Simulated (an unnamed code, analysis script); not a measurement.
# CrPdO2: E(q) by the generalised Bloch theorem, part 2 of 2

Wanted: E(q) and the moments of CrPdO2 along a path through the zone.

unnamed code; PBE, PAW set soft_2.

So far, integrated |m| (μB): step 2 (starting state) 2.95.

## Step 6: q = (0.5, -0.125, 0.125)

Level of this step: unnamed-code DFT, spin spiral by the generalised Bloch theorem, no spin-orbit coupling; PBE, PAW default (unnamed code).

input.yaml

```yaml
crystal:
  lattice:
    - [1.4720562901, 0.8498920953, 6.0193976397]
    - [-1.4720562901, 0.8498920953, 6.0193976397]
    - [0.0, -1.6997841907, 6.0193976397]
  atoms:
    - { symbol: Cr, position: [0.5, 0.5, 0.5], spin: 2.31, spin_axis: [1.0, 0.0, 0.0] }
    - { symbol: Pd, position: [0.0, 0.0, 0.0] }
    - { symbol: O, position: [0.88867409, 0.88867409, 0.88867409] }
    - { symbol: O, position: [0.11132591, 0.11132591, 0.11132591] }
kpoints:
  mp_grid: { grid: [16, 16, 16] }
hamiltonian:
  xc: pbe
scf:
  occupations: { method: fermi_dirac, width: 0.05 }
  max_iter: 120
  convergence: { dr2_threshold: 1.0e-08 }
basis:
  ecutwfc: 420.0
magnetization:
  noncollinear: true
  spin_spiral: { q: [0.5, -0.125, 0.125] }
checkpoint:
  read: start
```

Launch:

```bash
$ dft run input.yaml --threads 1 --pin off --max-ram 4096MiB --backend cpu --events-out ev --progress --plain --runs-dir out
```

Numbers of over 12 decimals in the logs are rounded to 6 here.

What it wrote:

```text
[...]
Crystal: 4 atoms, lattice volume = 45.185 Å³
Basis set: ecut = 420 eV, 885 PW (Γ), FFT grids on a1−a2, a2, −a2+a3
Bands: 54, of which v1, the nominal top of the filled ones, is band 44 counted from 1 (43 counted from 0)
Symmetry: 1 space group operations
k-points: 2052 of 4096
[...]
site 1: m = (+0.0000, +0.0000, +0.0000) μB, |m| = 0.0000 μB  (R = 0.83 Å)
  site 2: m = (-0.0005, +0.0015, +0.0000) μB, |m| = 0.0016 μB  (R = 0.81 Å)
  site 3: m = (-0.0005, -0.0015, +0.0000) μB, |m| = 0.0016 μB  (R = 0.81 Å)
Free energy (F): -11485.995334 eV
[...]
Internal energy: -11485.992555 eV  (E = F + TS)
E sigma→0 (E₀):  -11485.993945 eV
Entropy (-TS):   -0.002780 eV (-0.695 meV/atom)
Fermi energy:    13.800224 eV
[...]
[key lines of the parts left out:]
SCF converged after 10 iterations
Magnetization: |M| = 2.3382 μB,  M = (+2.3382, -0.0000, +0.0000) μB
```

The job ended after 37 min (1 thread of Arm Neoverse V2, shared host; peak memory 4.1 GiB).

The energy of the cell lies 60.7 meV below that at q = 0, and the largest moment is 2.23 μB against 2.31 μB.

## Step 7: q = (0.5, 0.5, 0.5)

Edit input.yaml of step 6 so:

```diff
@@ -22,3 +22,3 @@
   noncollinear: true
-  spin_spiral: { q: [0.5, -0.125, 0.125] }
+  spin_spiral: { q: [0.5, 0.5, 0.5] }
 checkpoint:
```

What it wrote:

```text
[...]
Crystal: 4 atoms, lattice volume = 45.185 Å³
Basis set: ecut = 420 eV, 885 PW (Γ), FFT grids on a1−a2, a2, −a2+a3
Bands: 54, of which v1, the nominal top of the filled ones, is band 44 counted from 1 (43 counted from 0)
Symmetry: 6 space group operations
k-points: 417 of 4096
[...]
site 1: m = (+0.0000, -0.0000, +0.0000) μB, |m| = 0.0000 μB  (R = 0.83 Å)
  site 2: m = (-0.0065, +0.0038, +0.0000) μB, |m| = 0.0075 μB  (R = 0.81 Å)
  site 3: m = (-0.0065, -0.0038, +0.0000) μB, |m| = 0.0075 μB  (R = 0.81 Å)
Free energy (F): -11485.950272 eV
[...]
Internal energy: -11485.946144 eV  (E = F + TS)
E sigma→0 (E₀):  -11485.948208 eV
Entropy (-TS):   -0.004129 eV (-1.032 meV/atom)
Fermi energy:    13.742942 eV
[...]
[key lines of the parts left out:]
SCF converged after 11 iterations
Magnetization: |M| = 2.7306 μB,  M = (+2.7306, +0.0000, +0.0000) μB
```

Run time: 5.7 min. Hardware: 1 thread; peak memory 1.6 GiB.

The energy of the cell lies 15.7 meV below that at q = 0, and the largest moment is 2.30 μB against 2.31 μB.

## Step 8: q = (0.875, 0.125, 0.5)

Edit input.yaml of step 7 so:

```diff
@@ -22,3 +22,3 @@
   noncollinear: true
-  spin_spiral: { q: [0.5, 0.5, 0.5] }
+  spin_spiral: { q: [0.875, 0.125, 0.5] }
 checkpoint:
```

Launch:

```bash
$ dft run input.yaml --threads 2 --pin off --max-ram 8192MiB --backend cpu --events-out ev --progress --plain --runs-dir out
```

What it wrote:

```text
[...]
Crystal: 4 atoms, lattice volume = 45.185 Å³
Basis set: ecut = 420 eV, 885 PW (Γ), FFT grids on a1−a2, a2, −a2+a3
Bands: 54, of which v1, the nominal top of the filled ones, is band 44 counted from 1 (43 counted from 0)
Symmetry: 1 space group operations
k-points: 2052 of 4096
[...]
site 1: m = (+0.0000, -0.0000, +0.0000) μB, |m| = 0.0000 μB  (R = 0.83 Å)
  site 2: m = (+0.0013, -0.0008, +0.0000) μB, |m| = 0.0015 μB  (R = 0.81 Å)
  site 3: m = (+0.0013, +0.0008, +0.0000) μB, |m| = 0.0015 μB  (R = 0.81 Å)
Free energy (F): -11485.995334 eV
[...]
Internal energy: -11485.992555 eV  (E = F + TS)
E sigma→0 (E₀):  -11485.993944 eV
Entropy (-TS):   -0.002780 eV (-0.695 meV/atom)
Fermi energy:    13.800210 eV
[...]
[key lines of the parts left out:]
SCF converged after 12 iterations
Magnetization: |M| = 2.1726 μB,  M = (+2.1726, -0.0000, +0.0000) μB
```

Run time: 15 min. Hardware: 2 threads; peak memory 6.9 GiB.

The energy of the cell lies 60.7 meV below that at q = 0, and the largest moment is 2.23 μB against 2.31 μB.

The other 3 runs of this kind were made alike; their results stand in the table below.

## Step 9: Other settings

A test of how the program answers to a changed input.

Edit input.yaml of step 8 so:

```diff
@@ -16,3 +16,3 @@
   occupations: { method: fermi_dirac, width: 0.05 }
-  max_iter: 120
+  max_iter: 100
   convergence: { dr2_threshold: 1.0e-08 }
@@ -23,3 +23,2 @@
   spin_spiral: { q: [0.875, 0.125, 0.5] }
-checkpoint:
-  read: start
+  magnetic_field: 300
```

Launch:

```bash
$ dft run input.yaml --threads 4 --pin off --max-ram 16384MiB --backend cpu --events-out ev --progress --plain --runs-dir out
```

What it wrote:

```text
Error: 2 input errors — fix all and re-run
  1. inconsistent input (magnetization.magnetic_field, magnetization.noncollinear): is one number, which names no direction under noncollinear: true — type the three Cartesian components in T, for example [0, 0, 100]
```

Wall time 0.02 s (4 threads); peak memory 0.031 GiB.

The run ended with an error.

The program's message: “Error: 2 input errors — fix all and re-run”

The change that led to it: magnetization = {"magnetic_field": 300}.

## Step 10: Side runs that gave no result

| changed | outcome |
| --- | --- |
| none (memory cap of the command) | refused or stopped by the program |
| scf.initial_density.chi_scale; scf.lower_state_search; accuracy | cut off at the time limit |
| magnetization; crystal.atoms[0].spin | refused or stopped by the program |

## Step 11: Analysis

```
q (reciprocal lattice)  path length (1/Å)  E(q) − E(0) (meV a magnetic atom)  |m| Cr no. 1 (μB)
             (0, 0, 0)              0.000                               0.00               2.31
    (0.25, 0.25, 0.25)              0.261                              -8.29               2.30
       (0.5, 0.5, 0.5)              0.522                             -15.65               2.30
   (0.625, 0.375, 0.5)              1.055                             -32.95               2.27
     (0.75, 0.25, 0.5)              1.589                             -55.83               2.24
   (0.875, 0.125, 0.5)              2.123                             -60.71               2.23
  (0.5, -0.125, 0.125)              2.587                             -60.71               2.23
           (0.5, 0, 0)              3.121                             -60.12               2.23
```

## Step 12: Summary of results

| Quantity | Value |
| --- | --- |
| lowest point of the path | q = (0.875, 0.125, 0.5), -60.7 meV a magnetic atom from q = 0 |
| highest point | 0 meV a magnetic atom |

**Reading.** The state at q = (0.875, 0.125, 0.5) lies 60.7 meV a magnetic atom below the ferromagnetic start, so that start is not the lowest state. The moments change by at most 4 % from their size at q = 0, so they are nearly rigid. No spin model is given, since the independent points are too few for the number of shells that the script fitted. The 8 spiral runs took 2.5 h of wall time, added up. Without a U, semilocal functionals delocalise the d or f electrons of such compounds, which shrinks moments, overestimates superexchange, narrows or closes the gap and can change the order. Energies are free energies at a smearing of 0.05 eV, and with partly filled levels differences shift, at times strongly, as the smearing goes to zero.

[Logs and program files are shortened in this print: banners, set-up blocks, solver, clock and traceback lines can be left out without a mark of their own.]

[Logs are printed without paths, hosts, clocks, repeated set-up lines and the standing remarks that a program may print on its own settings, such as how far it seeks lower states.]

[Hosts, paths, dates, database ids (printed as entryN), source tags and the programs' standing remarks are cut or masked in the printed files.]
